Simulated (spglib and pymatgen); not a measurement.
## Ca₅(Si₂Au₃)₂: a form to analyse

This cell was written in a non-standard basis with a shifted origin.

```
Ca5(Si2Au3)2
1.0
    8.67119    -2.22899   -26.30254
    0.00000     4.45799     0.00000
    5.26488    -2.22899     0.00000
Au Ca Si
12 10 8
Direct
  0.03806   0.13403   0.52163
  0.62856   0.33663   0.33633
  0.11096   0.33863   0.85793
  0.32106   0.71263   0.39583
  0.82656   0.74213   0.94933
  0.71526   0.51343   0.60323
  0.24006   0.52593   0.10343
  0.90926   0.93823   0.25883
  0.51876   0.11523   0.00333
  0.94186   0.29483   0.93943
  0.43156   0.93683   0.73373
  0.14766   0.69363   0.53123
  0.35246   0.39573   0.73063
  0.23236   0.24483   0.54893
  0.43466   0.64653   0.15003
  0.54906   0.80143   0.34543
  0.74706   0.19993   0.94443
  0.63266   0.04673   0.75243
  0.02776   0.85233   0.96853
  0.94936   0.60133   0.54493
  0.83046   0.45043   0.36203
  0.15346   0.99673   0.13163
  0.27666   0.94953   0.91403
  0.86406   0.15913   0.74583
  0.54316   0.49743   0.74333
  0.74106   0.89673   0.34403
  0.06986   0.56313   0.34803
  0.34606   0.09553   0.13663
  0.66986   0.75283   0.12743
  0.47286   0.35293   0.52463
```

Q: What is the symmetry of this crystal? Give space group, standard cell and sites.

A: Monoclinic, point group m, Pearson symbol mS60; the primitive cell holds 30 atoms. Sites, in one of the equivalent choices of origin:

Space group Cm (No. 8); a = 10.530 Å, b = 4.458 Å, c = 26.522 Å, α = 90.00°, β = 97.38°, γ = 90.00°

```json
[
 {"atom": "Ca", "site": "2a", "symmetry": "m", "x": "0.4721", "y": "0.5000", "z": "0.1531"},
 {"atom": "Ca", "site": "2a", "symmetry": "m", "x": "0.1779", "y": "0.0000", "z": "0.5600"},
 {"atom": "Ca", "site": "2a", "symmetry": "m", "x": "0.0796", "y": "0.5000", "z": "0.3577"},
 {"atom": "Ca", "site": "2a", "symmetry": "m", "x": "0.3740", "y": "0.0000", "z": "0.9558"},
 {"atom": "Ca", "site": "2a", "symmetry": "m", "x": "0.2777", "y": "0.5000", "z": "0.7580"},
 {"atom": "Ca", "site": "2a", "symmetry": "m", "x": "0.2231", "y": "0.0000", "z": "0.0747"},
 {"atom": "Ca", "site": "2a", "symmetry": "m", "x": "0.4287", "y": "0.0000", "z": "0.4778"},
 {"atom": "Ca", "site": "2a", "symmetry": "m", "x": "0.3277", "y": "0.5000", "z": "0.2788"},
 {"atom": "Ca", "site": "2a", "symmetry": "m", "x": "0.1245", "y": "0.5000", "z": "0.8724"},
 {"atom": "Ca", "site": "2a", "symmetry": "m", "x": "0.0230", "y": "0.0000", "z": "0.6744"},
 {"atom": "Si", "site": "2a", "symmetry": "m", "x": "0.1653", "y": "0.5000", "z": "0.9894"},
 {"atom": "Si", "site": "2a", "symmetry": "m", "x": "0.0716", "y": "0.0000", "z": "0.7952"},
 {"atom": "Si", "site": "2a", "symmetry": "m", "x": "0.4715", "y": "0.0000", "z": "0.5982"},
 {"atom": "Si", "site": "2a", "symmetry": "m", "x": "0.3749", "y": "0.5000", "z": "0.4020"},
 {"atom": "Si", "site": "2a", "symmetry": "m", "x": "0.2613", "y": "0.0000", "z": "0.1952"},
 {"atom": "Si", "site": "2a", "symmetry": "m", "x": "0.4277", "y": "0.5000", "z": "0.8664"},
 {"atom": "Si", "site": "2a", "symmetry": "m", "x": "0.3270", "y": "0.0000", "z": "0.6685"},
 {"atom": "Si", "site": "2a", "symmetry": "m", "x": "0.2289", "y": "0.5000", "z": "0.4714"},
 {"atom": "Au", "site": "2a", "symmetry": "m", "x": "0.1308", "y": "0.0000", "z": "0.2730"},
 {"atom": "Au", "site": "2a", "symmetry": "m", "x": "0.0296", "y": "0.5000", "z": "0.0672"},
 {"atom": "Au", "site": "2a", "symmetry": "m", "x": "0.3110", "y": "0.0000", "z": "0.8406"},
 {"atom": "Au", "site": "2a", "symmetry": "m", "x": "0.2092", "y": "0.5000", "z": "0.6441"},
 {"atom": "Au", "site": "2a", "symmetry": "m", "x": "0.1118", "y": "0.0000", "z": "0.4464"},
 {"atom": "Au", "site": "2a", "symmetry": "m", "x": "0.4858", "y": "0.0000", "z": "0.2363"},
 {"atom": "Au", "site": "2a", "symmetry": "m", "x": "0.3862", "y": "0.5000", "z": "0.0346"},
 {"atom": "Au", "site": "2a", "symmetry": "m", "x": "0.0823", "y": "0.0000", "z": "0.9519"},
 {"atom": "Au", "site": "2a", "symmetry": "m", "x": "0.4878", "y": "0.0000", "z": "0.7539"},
 {"atom": "Au", "site": "2a", "symmetry": "m", "x": "0.3876", "y": "0.5000", "z": "0.5569"},
 {"atom": "Au", "site": "2a", "symmetry": "m", "x": "0.2985", "y": "0.0000", "z": "0.3654"},
 {"atom": "Au", "site": "2a", "symmetry": "m", "x": "0.1904", "y": "0.5000", "z": "0.1634"}
]
```

Coordinates from mp-1227364 of the Materials Project (computed, not measured). Analysis: spglib and pymatgen, 0.01 Å.
